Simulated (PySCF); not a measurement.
Gas-phase reaction: 2 I2 + 2 C2H5 + H2 → 4 CH3I

Method: PySCF energies plus ideal-gas RRHO corrections (1 bar). S°(298 K) at PBE0/def2-TZVP differs from the NASA 1993 table for C2H5 (+9 J/mol/K); whether the harmonic model or the table's entry is off was not settled. † marks an energy on the PBE0/def2-TZVP geometry and frequencies; other levels use their own. CCSD(T) freezes the core. Open shells (unrestricted): C2H5 (multiplicity 2); the rest are closed-shell singlets. I: scalar-relativistic def2 core potential, no spin-orbit coupling. CCSD(T) isn't extrapolated to the basis-set limit; its ΔH°(298 K) is -296.3 kJ in def2-SVP and -339.7 kJ in def2-TZVPP. The harmonic model lacks anharmonicity and excited electronic states, which grow with temperature; levels with a mode under 35 cm⁻¹ are left out. Internal rotation in C2H5 is treated as a harmonic vibration of one conformer, which makes the entropy rough.

```
level                ΔE electronic, kJ  ΔH°(298 K), kJ  ΔS°(298 K), J/K  ΔG°(1600 K), kJ
-------------------  -----------------  --------------  ---------------  ---------------
CCSD(T)/def2-SVP†                 -329            -296             -149              -27
CCSD(T)/def2-TZVPP†               -372            -340             -149              -70
PBE/def2-SVP                      -329            -298             -149              -33
PBE/def2-TZVP†                    -328            -296             -149              -26
PBE0/def2-SVP†                    -326            -293             -149              -24
LDA/def2-TZVP†                    -387            -355             -149              -85
ωB97X-V/def2-TZVP†                -350            -317             -149              -48
```
ΔH° is lowest at LDA/def2-TZVP† and highest at PBE0/def2-SVP†. No reference value is set beside these.
